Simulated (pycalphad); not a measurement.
An equivalent pycalphad script:

```python
from pycalphad import Database, equilibrium, calculate, variables as v
import numpy as np
db = Database('COST507.tdb')
comps = ['TA', 'TI', 'VA']
phases = ['BCC_A2', 'HCP_A3', 'LIQUID']
eq = equilibrium(db, comps, phases, {v.X('TI'): 0.003, v.T: np.arange(3500, 499, -50), v.P: 101325, v.N: 1}, output=['HM', 'SM'])
```

Source of the numbers: pycalphad with the COST 507 light-alloy database (1999); pressure 1 atm. These are 1990s assessments: newer ones move some temperatures and phases. Amounts are mole fractions of atoms. Kinetics are ignored, which matters at the lower temperatures.

Results at three of the temperatures:

```
T = 3050.00 K, P = 101325 Pa, N = 1 mol of atoms
G = -246022 J/mol, H = 84676 J/mol, S = 108.43 J/(mol K)  (SER reference)
chemical potentials (J/mol): Ta -245649, Ti -370036
phase             fraction      x(Ta)      x(Ti)
BCC_A2              1.0000     0.9970     0.0030
```

```
T = 1750.00 K, P = 101325 Pa, N = 1 mol of atoms
G = -116627 J/mol, H = 40564 J/mol, S = 89.82 J/(mol K)  (SER reference)
chemical potentials (J/mol): Ta -116442, Ti -178363
phase             fraction      x(Ta)      x(Ti)
BCC_A2              1.0000     0.9970     0.0030
```

```
T = 800.00 K, P = 101325 Pa, N = 1 mol of atoms
G = -40705 J/mol, H = 13266 J/mol, S = 67.46 J/(mol K)  (SER reference)
chemical potentials (J/mol): Ta -40647, Ti -60003
phase             fraction      x(Ta)      x(Ti)
BCC_A2              1.0000     0.9970     0.0030
```

Changes of the phase set, refined by bisection:

| T (K) | phases above | phases below |
|---|---|---|
| 3285.4 | liquid | bcc + liquid |
| 3277.8 | bcc + liquid | bcc |

BCC_A2 is bcc.
